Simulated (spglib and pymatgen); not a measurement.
Space group Im-3 (No. 204); a = b = c = 9.3412 Å, α = β = γ = 90.00°

| atom | site | symmetry | x | y | z |
|---|---|---|---|---|---|
| Eu | 2a | m-3. | 0.0000 | 0.0000 | 0.0000 |
| Sb | 24g | m.. | 0.0000 | 0.3419 | 0.1584 |
| Ru | 8c | .-3. | 0.2500 | 0.2500 | 0.2500 |

Task: Generate every atomic position in the conventional cell.

Result: 34 atoms, in fractional coordinates:

| atom | x | y | z |
|---|---|---|---|
| Eu | 0.0000 | 0.0000 | 0.0000 |
| Eu | 0.5000 | 0.5000 | 0.5000 |
| Sb | 0.0000 | 0.3419 | 0.1584 |
| Sb | 0.0000 | 0.3419 | 0.8416 |
| Sb | 0.0000 | 0.6581 | 0.1584 |
| Sb | 0.0000 | 0.6581 | 0.8416 |
| Sb | 0.1581 | 0.3416 | 0.5000 |
| Sb | 0.1581 | 0.6584 | 0.5000 |
| Sb | 0.1584 | 0.0000 | 0.3419 |
| Sb | 0.1584 | 0.0000 | 0.6581 |
| Sb | 0.3416 | 0.5000 | 0.1581 |
| Sb | 0.3416 | 0.5000 | 0.8419 |
| Sb | 0.3419 | 0.1584 | 0.0000 |
| Sb | 0.3419 | 0.8416 | 0.0000 |
| Sb | 0.5000 | 0.1581 | 0.3416 |
| Sb | 0.5000 | 0.1581 | 0.6584 |
| Sb | 0.5000 | 0.8419 | 0.3416 |
| Sb | 0.5000 | 0.8419 | 0.6584 |
| Sb | 0.6581 | 0.1584 | 0.0000 |
| Sb | 0.6581 | 0.8416 | 0.0000 |
| Sb | 0.6584 | 0.5000 | 0.1581 |
| Sb | 0.6584 | 0.5000 | 0.8419 |
| Sb | 0.8416 | 0.0000 | 0.3419 |
| Sb | 0.8416 | 0.0000 | 0.6581 |
| Sb | 0.8419 | 0.3416 | 0.5000 |
| Sb | 0.8419 | 0.6584 | 0.5000 |
| Ru | 0.2500 | 0.2500 | 0.2500 |
| Ru | 0.2500 | 0.2500 | 0.7500 |
| Ru | 0.2500 | 0.7500 | 0.2500 |
| Ru | 0.2500 | 0.7500 | 0.7500 |
| Ru | 0.7500 | 0.2500 | 0.2500 |
| Ru | 0.7500 | 0.2500 | 0.7500 |
| Ru | 0.7500 | 0.7500 | 0.2500 |
| Ru | 0.7500 | 0.7500 | 0.7500 |

Coordinates from mp-20855 of the Materials Project (computed, not measured). By spglib and pymatgen, symprec 0.01 Å.
